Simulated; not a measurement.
Spin states of Sn(nBu)Cl3, started from a rough parent molecule geometry. Each multiplicity (1, 3) was relaxed separately from this start (or a copy with other small noise):

```xyz
17

C     -2.5352     0.2226     0.0517
C     -1.0999     0.3453    -0.2447
C     -0.3317    -0.9055     0.0606
C      1.1004    -0.9979    -0.5055
Sn     2.4644     0.6900     0.3450
Cl     2.9018     2.3752    -1.2048
Cl     1.7171     1.7464     2.2603
Cl     4.5543    -0.2068     0.9099
H     -3.0100    -0.5393    -0.5410
H     -3.1095     1.1756    -0.1116
H     -2.6671    -0.0703     1.1184
H     -0.6535     1.1672     0.2621
H     -0.9470     0.5290    -1.3496
H     -0.3061    -1.0969     1.1216
H     -0.8659    -1.7736    -0.4001
H      1.6397    -1.8835    -0.2021
H      1.1481    -0.7774    -1.5702
```

Charge 0. Energies are electronic, without zero-point terms. Runs at multiplicity 5 are not shown (unconverged, doubtful or too high), so this orders the listed states alone. The multiplicity alone is fixed; the spatial state is the one that the search reached.

Results with PBE0/def2-SVP with def2 ECPs (unrestricted):

```
state    ΔE (kcal/mol)  <S²>  point group                                                 bonding                                                                Hessian
-------  -------------  ----  -----------  ------------------------------------------------------  ---------------------------------------------------------------------
singlet            0.0  0.00           C1                                 same bonds, tetrahedral                                                                minimum
triplet           59.8  2.01           C1  complex of C4H9 + Cl3Sn (closest contact Cl···H 3.1 Å)  very flat minimum (lowest mode 10 cm⁻¹; its symmetry is not resolved)
```

- singlet: distances Sn5–C4 2.149 Å, Sn5–Cl6 2.341 Å, Sn5–Cl7 2.344 Å, Sn5–Cl8 2.341 Å; angles at Sn5 106, 107, 107, 111, 112, 114°.
- triplet: distances Sn5–Cl6 2.376 Å, Sn5–Cl7 2.371 Å, Sn5–Cl8 2.370 Å; angles at Sn5 107, 107, 108°.

Spin–orbit coupling is left out, which matters for heavy atoms.
triplet: Which piece holds the spin is not read from the run.
triplet: Distances between the pieces and their soft modes are only loosely converged.
